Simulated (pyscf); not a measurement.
**Four-centre exchange: Cl–GeH₂–Cl (SMILES [Cl][GeH2][Cl]) + HCl (SMILES Cl) → Cl–GeH(Cl)–Cl (SMILES [Cl][GeH]([Cl])[Cl]) + H₂ (SMILES [H][H])**

Gas phase, singlet surface, charge 0. Bonds broken: Ge2–H4, Cl6–H7. Bonds formed: Ge2–Cl6, H4–H7. Optimised with ωB97X-D3(BJ)/def2-SVP in PySCF.

Transition state (Å):

```xyz
7

Cl     0.7868     0.0942     1.4889
Ge    -0.8146    -0.2702     0.1312
Cl    -0.8341    -2.1076    -0.9485
H     -1.6781     1.1419    -0.5574
H     -2.0380    -0.3923     1.0522
Cl     0.5359     0.7855    -1.7235
H     -0.9258     1.2236    -1.1353
```

One imaginary mode, 1296i cm⁻¹; descent along it reached the two sides named.

```json
[
 {"bond": "Ge2–H4", "change": "breaks", "reactant side (Å)": "1.521", "saddle": "1.793", "product side": "4.0"},
 {"bond": "Cl6–H7", "change": "breaks", "reactant side (Å)": "1.288", "saddle": "1.635", "product side": "3.0"},
 {"bond": "Ge2–Cl6", "change": "forms", "reactant side (Å)": "3.7", "saddle": "2.526", "product side": "2.131"},
 {"bond": "H4–H7", "change": "forms", "reactant side (Å)": "3.1", "saddle": "0.952", "product side": "0.760"}
]
```

Electronic energies relative to the separated reactants (kcal/mol):

```csv
level,barrier,reaction energy,reverse barrier
ωB97X-D3(BJ)/def2-TZVP,45.3,-14.7,60.1
PBE/def2-TZVP,38.4,-12.2,50.6
r²SCAN/def2-TZVP,40.5,-13.7,54.2
B3LYP-D3(BJ)/def2-TZVP,43.6,-13.0,56.6
PBE0-D3(BJ)/def2-TZVP,41.7,-12.5,54.1
M06-2X/def2-TZVP,43.9,-15.8,59.7
ωB97M-D3(BJ)/def2-TZVP,47.1,-11.7,58.8
HF/def2-TZVP,66.3,-9.3,75.6
```

With ωB97M-D3(BJ)/def2-TZVP energies and thermal terms (ideal gas, 1 atm, RRHO with modes under 100 cm⁻¹ raised to 100, one conformer, R ln 2 for rigid chiral ones), in kcal/mol:

```csv
T (K),ΔH‡,ΔG‡,ΔH,ΔG
298,45.9,55.2,-13.0,-11.1
600,46.0,64.7,-12.2,-9.4
900,46.3,73.9,-11.7,-8.2
1200,46.8,83.1,-11.4,-7.0
```

The same reactants have a lower exit, to Cl–GeH: [singlet] + HCl + HCl (highest point, the separated products, at +41.8 kcal/mol at ωB97M-D3(BJ), against +47.1 kcal/mol here). One saddle was located; it need not be the lowest between these sides. Elements up to Kr have no core potential and no relativistic terms here.
